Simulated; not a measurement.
# N on Rh(111): change of the work function

Wanted: Δφ(θ) for N/Rh(111), starting from the fcc site.

Main program and level: unnamed code; plane-wave DFT, PBE, built-in PAW.

### 1. The starting structure

The cell holds 4 atoms: 4 Rh. Cell: a = 2.687 Å, b = 2.687 Å, c = 24.582 Å, α = 90.0°, β = 90.0°, γ = 60.0°. Vacuum lies along c.

### 2. The clean slab

The bare slab comes first, as the zero from which every change is counted. The two lowest layers are held at bulk places and the upper ones relax. The dipole correction removes the false field that a one-sided slab makes across the periodic vacuum, so each face gets a flat vacuum level of its own.

input.yaml

```yaml
crystal:
  lattice:
    - [2.6870057685, 0.0, 0.0]
    - [1.3435028843, 2.3270152556, 0.0]
    - [0.0, 0.0, 24.5817930688]
  atoms:
    - { symbol: Rh, position: [0.0, 0.0, 0.3661246344] }
    - { symbol: Rh, position: [0.3333333333, 0.3333333333, 0.4553748781] }
    - { symbol: Rh, position: [0.6666666667, 0.6666666667, 0.5446251219] }
    - { symbol: Rh, position: [0.0, 0.0, 0.6338753656] }
kpoints:
  mp_grid: { grid: [12, 12, 1] }
hamiltonian:
  xc: pbe
scf:
  occupations: { method: fermi_dirac, width: 0.1 }
  convergence: { dr2_threshold: 1.0e-08 }
efield:
  axis: 3
  dipole_correction: true
  ramp_position: 0.97
  ramp_width: 0.06
relax:
  f_tol: 0.02
  max_steps: 60
  constraints: [{ sites: [0, 1] }]
output:
  write_potential: true
  write_density: true
  volumetric_format: npy
```

Run with:

```console
dft run input.yaml --threads 4 --pin off --max-ram 6144MiB --backend cpu --events-out ev --progress --plain --runs-dir out
```

Numbers of over 12 decimals in the logs are rounded to 6 here.

The program printed:

```text
Engine: dft, x86_64-unknown-linux-gnu
Pseudopotentials: kind: paw
Pseudopotential: Rh, paw, valence charge 17, recommended cutoff 420 eV (normal), Rh.paw
Functional definition: PBE
  parameter kappa = 0.804
  parameter beta = 0.066725
  exchange = pbe_x(kappa = kappa, mu = beta*pi^2/3)
  correlation = pbe_c(beta = beta)
Crystal: 4 atoms, lattice volume = 153.703 Å³
Basis set: ecut = 420 eV, 3065 PW (Γ), exchange–correlation on 36×36×360 points (8 copies of the dense FFT grid, shifted against one another)
Bands: 41, of which v1, the nominal top of the filled ones, is band 34 counted from 1 (33 counted from 0)
Symmetry: 6 space group operations
k-points: 19 of 144 (time reversal used)
Non-local potential: Rh, projectors of the file, l = 0: 3, l = 1: 2, l = 2: 2, l = 3: 1
PAW form: soft (Blöchl's): semilocal exchange-correlation on the pseudo side does not see the compensation charge
PAW one-centre angular grid: Rh, 590 points (default); XC on 64 Gauss nodes
Initial density: superposition of atomic densities (neutral atoms: chi_scale 0, normalization atom), corrected by the library's trained network
Initial wavefunctions: pseudopotential atomic-orbital guess
Functional: x = pbe(κ = 0.804, μ = 0.219515), c = pbe(β = 0.066725)
SCF iter   1: F=—  HF=-25610.048055 eV  |F-HF|=—  |Δ(HF+E_count)|=         —  Δρ=3.00e-3  dr2=7.23e-3  ethr=1.77e-3  p=0.000 e·Å  D=2.32e-13 V/Å  ΔV_dip=-0.00 eV  dr2_dipole=1.99e-7  V_vac-E_F(+/−)=4.98/4.98 eV  ⟨swp⟩=8.3  Hψ=3723  notcnv=0  defer=3
efield: sawtooth ramp at fractional position 0.9700 (set: `efield.ramp_position`, or a place that a band, a saddle search or an elastic batch's reference lends), width 0.0600; the density the first Hamiltonian is built on has a dipole p = 0.000 e·Å; the dipole correction subtracts the counter field D = 2.32e-13 V/Å, which shifts the + side's vacuum level by -0.00 eV against the − side's; the planar-averaged density in the ramp window peaks in size at 3.7e-6 e/Å³
preconditioner: auto → LDOS  [metal: Δε(μ)=0.005 eV  Ē_g=5.586 eV  σ=0.100 eV  W_gap=0.01  n_scr=18 (ndim 8)  ℏωp=18.0 eV  f_vac=0.588  D(μ)=6.30/eV (n_scr^D=38)  β→1.0]
SCF iter   2: F=—  HF=-25610.050248 eV  |F-HF|=—  |Δ(HF+E_count)|=   2.19e-3  Δρ=1.42e-3  dr2=2.83e-3  ethr=1.06e-5  p=0.000 e·Å  D=2.16e-5 V/Å  ΔV_dip=-0.00 eV  dr2_dipole=2.85e-7  V_vac-E_F(+/−)=5.18/5.18 eV  ⟨swp⟩=3.2  Hψ=1977  notcnv=0  defer=5
SCF iter   3: F=—  HF=-25610.049787 eV  |F-HF|=—  |Δ(HF+E_count)|=   4.60e-4  Δρ=6.39e-4  dr2=1.01e-3  ethr=4.16e-6  p=0.000 e·Å  D=7.89e-6 V/Å  ΔV_dip=-0.00 eV  dr2_dipole=2.54e-8  V_vac-E_F(+/−)=5.16/5.16 eV  ⟨swp⟩=3.1  Hψ=1661  notcnv=0  defer=5
SCF iter   4: F=—  HF=-25610.049607 eV  |F-HF|=—  |Δ(HF+E_count)|=   1.81e-4  Δρ=2.42e-4  dr2=8.22e-5  ethr=1.49e-6  p=0.000 e·Å  D=4.71e-6 V/Å  ΔV_dip=-0.00 eV  dr2_dipole=5.81e-10  V_vac-E_F(+/−)=5.17/5.17 eV  ⟨swp⟩=2.0  Hψ=1119  notcnv=0  defer=5
SCF iter   5: F=—  HF=-25610.049587 eV  |F-HF|=—  |Δ(HF+E_count)|=   1.94e-5  Δρ=6.96e-5  dr2=8.05e-6  ethr=1.21e-7  p=0.000 e·Å  D=3.22e-6 V/Å  ΔV_dip=-0.00 eV  dr2_dipole=3.04e-10  V_vac-E_F(+/−)=5.17/5.17 eV  ⟨swp⟩=2.6  Hψ=1459  notcnv=0  defer=5
SCF iter   6: F=—  HF=-25610.049590 eV  |F-HF|=—  |Δ(HF+E_count)|=   2.59e-6  Δρ=1.34e-5  dr2=5.19e-7  ethr=1.18e-8  p=0.000 e·Å  D=1.20e-6 V/Å  ΔV_dip=-0.00 eV  dr2_dipole=1.73e-11  V_vac-E_F(+/−)=5.17/5.17 eV  ⟨swp⟩=2.1  Hψ=1257  notcnv=0  defer=5
SCF iter   7: F=—  HF=-25610.049590 eV  |F-HF|=—  |Δ(HF+E_count)|=   2.80e-7  Δρ=5.14e-6  dr2=1.24e-7  ethr=7.64e-10  p=0.000 e·Å  D=5.85e-7 V/Å  ΔV_dip=-0.00 eV  dr2_dipole=9.11e-12  V_vac-E_F(+/−)=5.17/5.17 eV  ⟨swp⟩=3.3  Hψ=1700  notcnv=0  defer=5
SCF iter   8: F=—  HF=-25610.049590 eV  |F-HF|=—  |Δ(HF+E_count)|=   5.13e-8  Δρ=1.83e-6  dr2=1.43e-8  ethr=1.82e-10  p=0.000 e·Å  D=2.19e-7 V/Å  ΔV_dip=-0.00 eV  dr2_dipole=1.98e-12  V_vac-E_F(+/−)=5.17/5.17 eV  ⟨swp⟩=2.1  Hψ=972  notcnv=0  defer=5
SCF iter   9: F=-25610.049590 eV  HF=-25610.049590 eV  |F-HF|=2.98e-9  |Δ(HF+E_count)|=   5.50e-9  Δρ=5.59e-7  dr2=7.94e-10  ethr=1.47e-11  p=0.000 e·Å  D=8.79e-8 V/Å  ΔV_dip=-0.00 eV  dr2_dipole=9.04e-13  V_vac-E_F(+/−)=5.17/5.17 eV  ⟨swp⟩=9.8  Hψ=5473  notcnv=0
SCF 1 converged in 9 iterations: F = -25610.049590 eV  dr2 = 7.94e-10
  greatest PAW one-centre occupation: 1.000 electrons in one spin orbital (limit 2), on the Rh atom at site 2 (counted from 0), in its partial waves of l = 0
relax step   1: F+E_penalty+E_count = -25610.04959025 eV  Δ(F+E_penalty+E_count) = +0.000e0 eV  max|allowed force component| = 3.499e-2 eV/Å  Δτ_max = 0.0000 Å  (9 SCF iters, accepted)
Initial density: handed on by an earlier stage of this run
Initial wavefunctions: those handed on with the density
iter 1 solved again at ethr=2.02e-5 eV; its pass at ethr=3.10e-3 eV (dr2=1.37e-2 eV) is discarded
SCF iter   1: F=—  HF=-25610.049952 eV  |F-HF|=—  |Δ(HF+E_count)|=         —  Δρ=1.41e-3  dr2=1.32e-2  ethr=2.02e-5  p=-0.000 e·Å  D=-1.52e-8 V/Å  ΔV_dip=0.00 eV  dr2_dipole=4.55e-3  V_vac-E_F(+/−)=5.17/5.17 eV  ⟨swp⟩=1.3  Hψ=2099  notcnv=0  defer=5
efield: sawtooth ramp at fractional position 0.9700 (set: `efield.ramp_position`, or a place that a band, a saddle search or an elastic batch's reference lends), width 0.0600; the density the first Hamiltonian is built on has a dipole p = -0.000 e·Å; the dipole correction subtracts the counter field D = -1.52e-8 V/Å, which shifts the + side's vacuum level by +0.00 eV against the − side's; the planar-averaged density in the ramp window peaks in size at 1.1e-6 e/Å³
preconditioner: auto → LDOS  [metal: Δε(μ)=0.011 eV  Ē_g=5.583 eV  σ=0.100 eV  W_gap=0.03  n_scr=18 (ndim 8)  ℏωp=18.0 eV  f_vac=0.589  D(μ)=6.28/eV (n_scr^D=38)  β→1.0]
SCF iter   2: F=—  HF=-25610.049803 eV  |F-HF|=—  |Δ(HF+E_count)|=   1.49e-4  Δρ=5.73e-4  dr2=4.48e-4  ethr=1.95e-5  p=-0.000 e·Å  D=-7.30e-5 V/Å  ΔV_dip=0.00 eV  dr2_dipole=6.03e-5  V_vac-E_F(+/−)=5.17/5.17 eV  ⟨swp⟩=1.3  Hψ=785  notcnv=0  defer=5
SCF iter   3: F=—  HF=-25610.049714 eV  |F-HF|=—  |Δ(HF+E_count)|=   8.89e-5  Δρ=3.44e-4  dr2=2.78e-4  ethr=6.58e-7  p=0.000 e·Å  D=3.36e-4 V/Å  ΔV_dip=-0.01 eV  dr2_dipole=5.68e-5  V_vac-E_F(+/−)=5.16/5.17 eV  ⟨swp⟩=3.8  Hψ=1937  notcnv=0  defer=5
SCF iter   4: F=—  HF=-25610.049674 eV  |F-HF|=—  |Δ(HF+E_count)|=   4.01e-5  Δρ=4.06e-5  dr2=4.97e-6  ethr=4.09e-7  p=0.000 e·Å  D=1.14e-4 V/Å  ΔV_dip=-0.00 eV  dr2_dipole=1.05e-8  V_vac-E_F(+/−)=5.17/5.17 eV  ⟨swp⟩=2.0  Hψ=1120  notcnv=0  defer=5
SCF iter   5: F=—  HF=-25610.049673 eV  |F-HF|=—  |Δ(HF+E_count)|=   8.97e-7  Δρ=1.60e-5  dr2=7.22e-7  ethr=7.31e-9  p=0.000 e·Å  D=1.16e-4 V/Å  ΔV_dip=-0.00 eV  dr2_dipole=1.38e-8  V_vac-E_F(+/−)=5.17/5.17 eV  ⟨swp⟩=3.6  Hψ=1778  notcnv=0  defer=5
SCF iter   6: F=—  HF=-25610.049674 eV  |F-HF|=—  |Δ(HF+E_count)|=   4.90e-7  Δρ=5.88e-6  dr2=1.11e-7  ethr=1.06e-9  p=0.000 e·Å  D=1.19e-4 V/Å  ΔV_dip=-0.00 eV  dr2_dipole=8.63e-9  V_vac-E_F(+/−)=5.17/5.17 eV  ⟨swp⟩=2.1  Hψ=1045  notcnv=0  defer=5
SCF iter   7: F=-25610.049674 eV  HF=-25610.049674 eV  |F-HF|=3.72e-8  |Δ(HF+E_count)|=   1.27e-7  Δρ=1.68e-6  dr2=5.94e-9  ethr=1.47e-11  p=0.000 e·Å  D=1.18e-4 V/Å  ΔV_dip=-0.00 eV  dr2_dipole=1.23e-11  V_vac-E_F(+/−)=5.17/5.17 eV  ⟨swp⟩=8.8  Hψ=6147  notcnv=0
SCF 2 converged in 7 iterations: F = -25610.049674 eV  dr2 = 5.94e-9
relax step   2: F+E_penalty+E_count = -25610.04967410 eV  Δ(F+E_penalty+E_count) = -8.384e-5 eV  max|allowed force component| = 2.244e-2 eV/Å  Δτ_max = 0.0127 Å  (7 SCF iters, accepted)
SCF iter   1: F=—  HF=-25610.049760 eV  |F-HF|=—  |Δ(HF+E_count)|=         —  Δρ=5.17e-4  dr2=1.81e-3  ethr=2.64e-5  p=0.000 e·Å  D=1.18e-4 V/Å  ΔV_dip=-0.00 eV  dr2_dipole=6.21e-4  V_vac-E_F(+/−)=5.17/5.17 eV  ⟨swp⟩=2.1  Hψ=1239  notcnv=0  defer=5
efield: sawtooth ramp at fractional position 0.9700 (set: `efield.ramp_position`, or a place that a band, a saddle search or an elastic batch's reference lends), width 0.0600; the density the first Hamiltonian is built on has a dipole p = 0.000 e·Å; the dipole correction subtracts the counter field D = 1.18e-4 V/Å, which shifts the + side's vacuum level by -0.00 eV against the − side's; the planar-averaged density in the ramp window peaks in size at 9.0e-7 e/Å³
preconditioner: auto → LDOS  [metal: Δε(μ)=0.011 eV  Ē_g=5.578 eV  σ=0.100 eV  W_gap=0.03  n_scr=18 (ndim 8)  ℏωp=18.0 eV  f_vac=0.589  D(μ)=6.28/eV (n_scr^D=38)  β→1.0]
SCF iter   2: F=—  HF=-25610.049735 eV  |F-HF|=—  |Δ(HF+E_count)|=   2.46e-5  Δρ=1.96e-4  dr2=5.12e-5  ethr=2.66e-6  p=0.000 e·Å  D=1.57e-4 V/Å  ΔV_dip=-0.00 eV  dr2_dipole=7.87e-6  V_vac-E_F(+/−)=5.17/5.17 eV  ⟨swp⟩=1.2  Hψ=936  notcnv=0  defer=5
SCF iter   3: F=—  HF=-25610.049720 eV  |F-HF|=—  |Δ(HF+E_count)|=   1.58e-5  Δρ=1.13e-4  dr2=3.33e-5  ethr=7.53e-8  p=0.000 e·Å  D=2.75e-6 V/Å  ΔV_dip=-0.00 eV  dr2_dipole=7.51e-6  V_vac-E_F(+/−)=5.17/5.17 eV  ⟨swp⟩=3.4  Hψ=1734  notcnv=0  defer=5
SCF iter   4: F=—  HF=-25610.049716 eV  |F-HF|=—  |Δ(HF+E_count)|=   3.70e-6  Δρ=1.39e-5  dr2=6.45e-7  ethr=4.89e-8  p=0.000 e·Å  D=7.60e-5 V/Å  ΔV_dip=-0.00 eV  dr2_dipole=1.25e-8  V_vac-E_F(+/−)=5.17/5.17 eV  ⟨swp⟩=2.0  Hψ=1111  notcnv=0  defer=5
SCF iter   5: F=—  HF=-25610.049722 eV  |F-HF|=—  |Δ(HF+E_count)|=   5.66e-6  Δρ=5.64e-6  dr2=9.34e-8  ethr=9.48e-10  p=0.000 e·Å  D=7.49e-5 V/Å  ΔV_dip=-0.00 eV  dr2_dipole=3.78e-9  V_vac-E_F(+/−)=5.17/5.17 eV  ⟨swp⟩=3.6  Hψ=1647  notcnv=0  defer=5
SCF iter   6: F=—  HF=-25610.049722 eV  |F-HF|=—  |Δ(HF+E_count)|=   1.30e-7  Δρ=1.95e-6  dr2=1.17e-8  ethr=1.37e-10  p=0.000 e·Å  D=7.30e-5 V/Å  ΔV_dip=-0.00 eV  dr2_dipole=7.90e-10  V_vac-E_F(+/−)=5.17/5.17 eV  ⟨swp⟩=2.2  Hψ=1085  notcnv=0  defer=5
SCF iter   7: F=-25610.049722 eV  HF=-25610.049722 eV  |F-HF|=9.72e-9  |Δ(HF+E_count)|=   1.97e-8  Δρ=6.13e-7  dr2=1.00e-9  ethr=1.47e-11  p=0.000 e·Å  D=7.30e-5 V/Å  ΔV_dip=-0.00 eV  dr2_dipole=7.15e-13  V_vac-E_F(+/−)=5.17/5.17 eV  ⟨swp⟩=9.8  Hψ=5443  notcnv=0
SCF 3 converged in 7 iterations: F = -25610.049722 eV  dr2 = 1.00e-9
relax step   3: F+E_penalty+E_count = -25610.04972167 eV  Δ(F+E_penalty+E_count) = -4.757e-5 eV  max|allowed force component| = 3.972e-4 eV/Å  Δτ_max = 0.0047 Å  (7 SCF iters, accepted)
NSCF: frozen V_eff on 19 k-points
the band table was solved once a step of the walk had ended and its energy, with any forces and stress, was formed, with the checks that follow a solve (3905 applications of the Hamiltonian). They found nothing against the state; the energy, forces and stress were not computed again (output.eigenvalues in the input reference)
WARN: The output density's exchange-correlation potential varies sharply where the density is thin. Do not read a vacuum level from v_tot or v_xc, or from such a field of the output density. On a cell that repeats whose density bears no net charge and no dipole along the vacuum's axis use v_es (v_loc + v_h of the components); under efield.dipole_correction with no amplitude use v_es + v_field, which holds any externa [...]
SCF converged after 7 iterations
Free energy (F): -25610.049722 eV
Harris-Foulkes:  -25610.049722 eV  (|F-HF|=9.72e-9)
Internal energy: -25609.837670 eV  (E = F + TS)
E sigma→0 (E₀):  -25609.943696 eV
Entropy (-TS):   -0.212052 eV (-53.013 meV/atom)
Fermi energy:    4.706112 eV
Dipole field:    D = 0.000072 V/Å  (p = 0.000061 e·Å, saw-weighted, corrected)
Work function:   Φ+ = 5.1674 eV   Φ− = 5.1692 eV
Levels:          The Fermi level and band energies are counted from a zero that moves with the ramp; work functions are not
--- Per-component energies (eV) ---
  E_band       = -1526.571694
  E_kinetic    = 2290.090187
  E_local      = -122491.003910  (includes V_loc(G=0)·N_el)
  E_nonlocal   = 1421.302647
  E_hartree    = 59724.727907
  E_xc         = -884.908045
  E_vxc        = -1110.509521  (∫ρ·V_xc dr)
  E_paw        = -14348.611589  (= ΣΔE_a)
  E_vpaw       = -1085.912724  (= ΣTr[D̂ρ^β])
  E_aug_tail   = 0.003404  (compensation charges beyond the density's cutoff)
  E_efield     = 0.000000  (sawtooth field / dipole correction)
  E_vefield    = 0.000014  (∫n·V_field dr)
  E_ewald      = 48678.561729
  E_smearing   = -0.212052  (= −TS)
  E_closure    = 0.000000  (closes the sum)
  Σ components = -25610.049722   (vs F -25610.049722, Δ=0.00e0)
--- Forces (eV/Å), atoms counted from 1 ---
  atom   1  Rh    -0.00000000     0.00000000     0.03097938
  atom   2  Rh     0.00000000     0.00000000    -0.03084738
  atom   3  Rh    -0.00000000     0.00000000    -0.00039721
  atom   4  Rh     0.00000000    -0.00000000     0.00027298
  max |Σ_I F_I| component: 7.78e-6 eV/Å
--- Band table (eV; the first three rows and the last of 19) ---
  k-point 0: bands = [... 30 lower, 2.7526, 3.6994, 3.6994, 3.9980, 3.9980, 4.7099, 4.7099, 4.8205, ... 3 higher]
  k-point 1: bands = [... 30 lower, 2.5536, 3.5756, 3.5774, 3.8488, 4.0260, 4.1381, 4.5315, 4.7073, ... 3 higher]
  k-point 2: bands = [... 30 lower, 2.9651, 3.0842, 3.3252, 3.5013, 3.8110, 4.0323, 4.6964, 5.0882, ... 3 higher]
  k-point 18: bands = [... 30 lower, 3.6443, 3.6486, 4.5244, 4.8653, 4.9521, 4.9529, 11.6585, 11.8523, ... 3 higher]
--- Relaxed structure (3 steps of the walk, 3 accepted, 0 SCFs on fresh bases) ---
  F+E_penalty+E_count = -25610.04972167 eV   max|allowed force component| = 3.972e-4 eV/Å
  atoms:
    - { symbol: Rh, position: [0.0, 0.0, 0.3661246344] }
    - { symbol: Rh, position: [0.333333, 0.333333, 0.455375] }
    - { symbol: Rh, position: [0.666667, 0.666667, 0.544472] }
    - { symbol: Rh, position: [0, 0, 0.633551] }
```

Run time: 3.2 s. Hardware: 4 threads of AMD EPYC 9R45, shared host; peak memory 0.55 GiB; 9.9 s of CPU time.

The steps of the relaxation:

| step | energy less that of the first step (eV) | largest force component (eV/Å) |
| --- | --- | --- |
| 1 | 0.0000 | 0.0350 |
| 2 | -0.0001 | 0.0224 |
| 3 | -0.0001 | 0.0004 |

The run keeps the 6 symmetry operations that it works with, so distortions that break them were not tested.

Final coordinates:

```xyz
4
Lattice="2.6870 0.0000 0.0000 1.3435 2.3270 0.0000 0.0000 0.0000 24.5818" Properties=species:S:1:pos:R:3
Rh    0.0000    0.0000    9.0000
Rh    1.3435    0.7757   11.1939
Rh    2.6870    1.5513   13.3841
Rh    0.0000    0.0000   15.5738
```

Numbers from this step:

- energy at zero smearing: -25609.9437 eV
- work function, upper face: 5.167 eV
- dipole along the normal: 6.09e-5 e·Å

Running mean over 2.194 Å of the planar mean; the ramp of the sawtooth is left out. The electron's electrostatic potential energy less the Fermi level by z:

z (Å), electron's electrostatic potential energy less the Fermi level (eV) and a bar from the least value:
```
      3.5        5.2 ##############################
      4.0        5.2 ##############################
      4.5        5.2 ##############################
      5.0        5.2 ##############################
      5.5        5.2 ##############################
      6.0        5.1 ##############################
      6.5        4.9 ##############################
      7.0        4.2 ############################
      7.5        1.0 #######################
      8.0       -5.6 #############
      8.5      -11.0 ####
      9.0      -12.7 #
      9.5      -13.0 #
     10.0      -13.1 
     10.5      -13.1 
     11.0      -13.2 
     11.5      -13.3 
     12.0      -13.3 
     12.5      -13.3 
     13.0      -13.3 
     13.5      -13.2 
     14.0      -13.2 
     14.5      -13.1 
     15.0      -13.0 
     15.5      -12.8 #
     16.0      -11.5 ###
     16.5       -6.6 ###########
     17.0        0.1 ######################
     17.5        3.9 ############################
     18.0        4.8 #############################
     18.5        5.1 ##############################
     19.0        5.1 ##############################
     19.5        5.2 ##############################
     20.0        5.2 ##############################
     20.5        5.2 ##############################
     21.0        5.2 ##############################
     21.5        5.2 ##############################
```

The relaxation took 3 steps and lowered the energy by 1.3e-4 eV; the largest force on the free atoms ends at 4.0e-4 eV/Å.

The work function of the upper face is 5.17 eV.

[end of part 1 of 3]

[Logs are printed without paths, hosts, clocks, repeated set-up lines and the standing remarks that a program may print on its own settings, such as how far it seeks lower states.]

[Hosts, paths, dates, database ids (printed as entryN), source tags and the programs' standing remarks are cut or masked in the printed files.]

[Maps of the electrostatic potential energy from the program leave out the sawtooth potential of an applied field or a dipole correction, so their vacuum need not be flat; planar profiles and work functions include it.]
